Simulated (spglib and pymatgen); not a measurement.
This cell was written in a non-standard basis with a shifted origin.

```cif
data_F6Sn2
_chemical_formula_sum 'F6 Sn2'
_space_group_name_H-M_alt 'P 1'
_space_group_IT_number 1
_cell_length_a 10.65276
_cell_length_b 6.15038
_cell_length_c 10.65277
_cell_angle_alpha 54.736
_cell_angle_beta 33.557
_cell_angle_gamma 30.000
loop_
_space_group_symop_operation_xyz
  'x, y, z'
loop_
_atom_site_label
_atom_site_type_symbol
_atom_site_fract_x
_atom_site_fract_y
_atom_site_fract_z
_atom_site_occupancy
F1 F 0.20395 0.73998 0.85581 1
F2 F 0.66033 0.73998 0.39943 1
F3 F 0.66033 0.28360 0.85581 1
F4 F 0.11671 0.82722 0.39943 1
F5 F 0.20395 0.19636 0.85581 1
F6 F 0.11671 0.28360 0.39943 1
Sn1 Sn 0.66033 0.01179 0.12762 1
Sn2 Sn 0.66033 0.51179 0.62762 1
```

Question: Reduce this cell to its standard setting and name the space group.

Answer: Cubic, point group m-3m, Pearson symbol cF32; the primitive cell holds 8 atoms. Sites, in one of the equivalent choices of origin:

Space group Fm-3m (No. 225); a = 8.698 Å, b = 8.698 Å, c = 8.698 Å, α = 90.00°, β = 90.00°, γ = 90.00°

```
atom  site  symmetry       x       y       z
----  ----  --------  ------  ------  ------
Sn      4b      m-3m  0.5000  0.5000  0.5000
Sn      4a      m-3m  0.0000  0.0000  0.0000
F      24e      4m.m  0.0000  0.0000  0.2718
```

Coordinates from mp-8289 of the Materials Project (computed, not measured). By spglib and pymatgen, symprec 0.01 Å.
